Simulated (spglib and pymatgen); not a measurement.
Total pair distribution g(r) of the ideal crystal, all pairs weighted alike, broadened by a Gaussian of σ = 0.08 Å:

```json
[
 {"r (Å)": "1.9", "g(r)": "0.00"},
 {"r (Å)": "2.0", "g(r)": "0.08"},
 {"r (Å)": "2.1", "g(r)": "0.61"},
 {"r (Å)": "2.2", "g(r)": "1.44"},
 {"r (Å)": "2.3", "g(r)": "1.46"},
 {"r (Å)": "2.4", "g(r)": "0.53"},
 {"r (Å)": "2.5", "g(r)": "0.05"},
 {"r (Å)": "2.6", "g(r)": "0.04"},
 {"r (Å)": "2.7", "g(r)": "0.56"},
 {"r (Å)": "2.8", "g(r)": "1.88"},
 {"r (Å)": "2.9", "g(r)": "2.36"},
 {"r (Å)": "3.0", "g(r)": "1.91"},
 {"r (Å)": "3.1", "g(r)": "1.08"},
 {"r (Å)": "3.2", "g(r)": "0.79"},
 {"r (Å)": "3.3", "g(r)": "1.05"},
 {"r (Å)": "3.4", "g(r)": "1.51"},
 {"r (Å)": "3.5", "g(r)": "1.26"},
 {"r (Å)": "3.6", "g(r)": "1.55"},
 {"r (Å)": "3.7", "g(r)": "1.67"},
 {"r (Å)": "3.8", "g(r)": "1.05"},
 {"r (Å)": "3.9", "g(r)": "1.35"},
 {"r (Å)": "4.0", "g(r)": "1.05"},
 {"r (Å)": "4.1", "g(r)": "0.52"},
 {"r (Å)": "4.2", "g(r)": "0.57"},
 {"r (Å)": "4.3", "g(r)": "0.76"},
 {"r (Å)": "4.4", "g(r)": "0.98"},
 {"r (Å)": "4.5", "g(r)": "1.37"},
 {"r (Å)": "4.6", "g(r)": "1.21"},
 {"r (Å)": "4.7", "g(r)": "0.51"},
 {"r (Å)": "4.8", "g(r)": "0.30"},
 {"r (Å)": "4.9", "g(r)": "0.49"},
 {"r (Å)": "5.0", "g(r)": "0.53"},
 {"r (Å)": "5.1", "g(r)": "0.94"},
 {"r (Å)": "5.2", "g(r)": "1.54"},
 {"r (Å)": "5.3", "g(r)": "1.31"},
 {"r (Å)": "5.4", "g(r)": "0.79"},
 {"r (Å)": "5.5", "g(r)": "0.47"},
 {"r (Å)": "5.6", "g(r)": "0.57"},
 {"r (Å)": "5.7", "g(r)": "0.91"},
 {"r (Å)": "5.8", "g(r)": "1.25"},
 {"r (Å)": "5.9", "g(r)": "1.44"},
 {"r (Å)": "6.0", "g(r)": "1.43"}
]
```

Problem. To which candidate does the pair distribution belong?
(A) Dy3Se3N, Pnma (No. 62), a = 12.5196 Å, b = 3.9325 Å, c = 13.1645 Å, α = β = γ = 90.00°
(B) Ho3Se3N, C2/c (No. 15), a = 11.5220 Å, b = 10.0854 Å, c = 12.5016 Å, α = γ = 90.00°, β = 112.89°
(C) Ba(DySe2)2, Pnma (No. 62), a = 12.8157 Å, b = 4.1982 Å, c = 15.1541 Å, α = β = γ = 90.00°
(D) Pr3Se3N, Pnma (No. 62), a = 12.9275 Å, b = 4.1689 Å, c = 13.6252 Å, α = β = γ = 90.00°

Solution. A, Dy3Se3N, Pnma (No. 62), a = 12.5196 Å, b = 3.9325 Å, c = 13.1645 Å, α = β = γ = 90.00°

Other candidates: Pr3Se3N, DFT-relaxed, Materials Project mp-1209746; Ho3Se3N, DFT-relaxed, Materials Project mp-607806; Ba(DySe2)2, DFT-relaxed, Materials Project mp-1193797.

Coordinates from mp-567391 of the Materials Project (computed, not measured). Analysis: spglib and pymatgen, 0.01 Å.
